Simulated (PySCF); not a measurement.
Gas-phase reaction: 2 WO₂Cl₂ + 2 ClO → W₂O₆ + 6 Cl

Energies from PySCF (xtb for GFN2), thermal terms from the rigid-rotor harmonic-oscillator model, ideal gas at 1 bar. † marks an energy on the PBE0/def2-TZVP geometry and frequencies; other levels use their own. Open shells (unrestricted): ClO (multiplicity 2), Cl (multiplicity 2); the rest are closed-shell singlets. GFN2 has no spin-polarisation term. Spin-orbit splitting is ignored; it lowers the true energy and changes the entropy of ClO, Cl. B3LYP is the form with VWN-RPA correlation. W: scalar-relativistic def2 core potential, no spin-orbit coupling. W₂O₆: computed as isolated molecules; such fragments, hydroxides, amides, oligomers or adducts are transient or little studied in the gas.

| level | ΔH°(298 K), kJ |
|---|---|
| B3LYP/def2-TZVP† | 645 |
| GFN2-xTB | 781 |
| M06-2X/def2-TZVP† | 654 |
| PBE/def2-SVP | [?] |
| PBE0/def2-TZVP | 703 |
| r2SCAN/def2-TZVP† | 720 |
| LDA/def2-TZVP† | [?] |
| ωB97M-V/def2-TZVP† | [?] |
| ωB97X-V/def2-TZVP† | [?] |

Q: Some entries are withheld; supply them.

A: 
- PBE/def2-SVP, ΔH°(298 K), kJ: 734
- LDA/def2-TZVP†, ΔH°(298 K), kJ: 944
- ωB97M-V/def2-TZVP†, ΔH°(298 K), kJ: 677
- ωB97X-V/def2-TZVP†, ΔH°(298 K), kJ: 666
